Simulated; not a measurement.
Planning a run of the program on LaGaO3 (Pnma). The input:

```yaml
crystal:
  lattice:
    - [5.48589, 0.0, 0.0]
    - [0.0, 7.76421, 0.0]
    - [0.0, 0.0, 5.51395]
  atoms:
    - { symbol: La, position: [0.98, 0.25, 0.005] }
    - { symbol: La, position: [0.02, 0.75, 0.995] }
    - { symbol: La, position: [0.52, 0.75, 0.505] }
    - { symbol: La, position: [0.48, 0.25, 0.495] }
    - { symbol: Ga, position: [0.0, 0.0, 0.5] }
    - { symbol: Ga, position: [0.0, 0.5, 0.5] }
    - { symbol: Ga, position: [0.5, 0.0, 0.0] }
    - { symbol: Ga, position: [0.5, 0.5, 0.0] }
    - { symbol: O, position: [0.513, 0.25, 0.929] }
    - { symbol: O, position: [0.487, 0.75, 0.071] }
    - { symbol: O, position: [0.987, 0.75, 0.429] }
    - { symbol: O, position: [0.013, 0.25, 0.571] }
    - { symbol: O, position: [0.723, 0.0367, 0.281] }
    - { symbol: O, position: [0.277, 0.5367, 0.719] }
    - { symbol: O, position: [0.777, 0.9633, 0.781] }
    - { symbol: O, position: [0.223, 0.4633, 0.219] }
    - { symbol: O, position: [0.277, 0.9633, 0.719] }
    - { symbol: O, position: [0.723, 0.4633, 0.281] }
    - { symbol: O, position: [0.223, 0.0367, 0.219] }
    - { symbol: O, position: [0.777, 0.5367, 0.781] }
kpoints:
  mp_grid: { grid: [6, 4, 6] }
hamiltonian:
  xc: lda
scf:
  occupations: { method: fixed }
gw:
  n_empty_bands: 160
  ecut_chi: 110
  qp_bands: [v1, c1]
  qp_kpoints: []
  bse:
    transition_bands: [v4, c2]
    qp_source: scissors
    spin: singlet
    broadening: 0.1
    e_max: 8
    de: 0.05
    n_excitons: 8
    scissors: 1.807
```

```sh
dft run input.yaml --threads 16 --pin off --max-ram 92160MiB --backend cuda --events-out ev --progress --plain --runs-dir out --devices 1 --max-vram 157GiB
```

How long will it take on 1 × NVIDIA GB200 with 16 threads of Arm Neoverse V2, shared host, and how much memory?

It took 43 s; on shared hardware allow 21 s to 86 s. Peak host memory was 5.1 GiB. The sizes that set the cost: 4557 plane waves a state, 48 irreducible k points, 244 bands summed, 633 plane waves in the screening, 1200 rows in the electron-hole matrix and 8 SCF cycles.

The kernel grows as the square of the matrix size, and full diagonalisation as its cube.

[Paths, hosts, dates, memory and timing lines, banners, echoed tables and standing remarks are left out of the program output.]

[Logs are printed without paths, hosts, clocks, repeated set-up lines and the standing remarks that a program may print on its own settings, such as how far it seeks lower states.]

[Runs of the session that timed out or met a known fault of the program may be left out.]

[Cells called generated may have been cut or substituted from an entry of the Crystallography Open Database or the Materials Project.]

[Hosts, paths, dates, database ids (printed as entryN), source tags and the programs' standing remarks are cut or masked in the printed files.]
